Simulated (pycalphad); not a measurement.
Computed with pycalphad from the COST 507 light-alloy database (1999), at 1 atm. These are 1990s assessments: newer ones move some temperatures and phases. Amounts are mole fractions of atoms.

Q: Compare equilibrium and Scheil-Gulliver solidification of Al-65.01Zn (wt.%).

A: Both start at the liquidus, 531 °C. In full equilibrium the last liquid goes at 439 °C (range 92 K), and at 417 °C the alloy holds FCC_A1. With no diffusion in the solid (Scheil-Gulliver, steps of 2 K) the liquid lasts to an invariant point at 381 °C (range 150 K), where the last 0.23 of it freezes; the solid then holds FCC_A1 0.84, HCP_ZN 0.16.

```json
[
 {"last step ahead of the change, T (°C)": "531", "liquid left there": "1.00", "liquid composition there (wt.%)": "65.0 Zn", "solids forming below it": "FCC_A1"},
 {"last step ahead of the change, T (°C)": "381", "liquid left there": "0.23", "liquid composition there (wt.%)": "94.8 Zn", "solids forming below it": "FCC_A1 + HCP_ZN"}
]
```
Solids once formed stay as they are in this model, so peritectic reactions do not proceed; the changes are located to one step.

FCC_A1 is fcc; HCP_ZN is hcp (Zn).
